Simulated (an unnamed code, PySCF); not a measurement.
System: GeBr$_{4}$ (charge 0, singlet). SMILES: [Br][Ge]([Br])([Br])[Br]
Geometry: optimised at B3LYP-D3(BJ)/def2-TZVP (unnamed code).

Wanted: atomisation energy (electronic, to ground-state atoms), in kcal/mol. Correlated levels leave the core frozen unless marked. Open shells are spin-unrestricted. Spin-orbit coupling is left out. The frozen core is the preceding noble-gas configuration, with the filled d and f shells of earlier blocks. No relativistic terms. The coupled-cluster limit lacks core correlation, which all-electron functionals hold. Basis-set limits of correlation are two-point, X^-3; Hartree-Fock from the larger set. [CCSD(T)-MP2]/basis is that difference in the basis named.

```json
[
 {"level": "HF/def2-TZVPD", "program": "PySCF", "atomisation energy (kcal/mol)": "193.0"},
 {"level": "PBE/def2-TZVPD", "program": "unnamed code", "atomisation energy (kcal/mol)": "292.8"},
 {"level": "PBE0/6-31G*", "program": "unnamed code", "atomisation energy (kcal/mol)": "280.4"},
 {"level": "PBE0-D4/def2-TZVPD", "program": "unnamed code + dftd4", "atomisation energy (kcal/mol)": "293.7"},
 {"level": "BHLYP-D4/def2-TZVPD", "program": "unnamed code + dftd4", "atomisation energy (kcal/mol)": "273.6"},
 {"level": "r2SCANh-D4/def2-TZVPD", "program": "unnamed code + dftd4", "atomisation energy (kcal/mol)": "294.5"},
 {"level": "r2SCAN0/def2-TZVPD", "program": "unnamed code", "atomisation energy (kcal/mol)": "287.7"},
 {"level": "RPA@PBE/cc-pVQZ", "program": "unnamed code", "atomisation energy (kcal/mol)": "245.9"},
 {"level": "RI-MP2/CBS(cc-pVTZ,cc-pVQZ)", "program": "unnamed code", "atomisation energy (kcal/mol)": "306.4"},
 {"level": "SCS-MP2/6-31G", "program": "unnamed code", "atomisation energy (kcal/mol)": "188.5"},
 {"level": "CCSD/cc-pVTZ", "program": "unnamed code", "atomisation energy (kcal/mol)": "262.9"},
 {"level": "CCSD(T)/6-31G*", "program": "unnamed code", "atomisation energy (kcal/mol)": "253.5"},
 {"level": "CCSD(T)/cc-pVQZ", "program": "unnamed code", "atomisation energy (kcal/mol)": "283.9"},
 {"level": "RI-MP2/CBS(cc-pVTZ,cc-pVQZ)+[CCSD(T)-MP2]/cc-pVDZ", "program": "unnamed code", "atomisation energy (kcal/mol)": "291.5"},
 {"level": "CCSD(T)/CBS(cc-pVTZ,cc-pVQZ)", "program": "unnamed code", "atomisation energy (kcal/mol)": "291.7"}
]
```
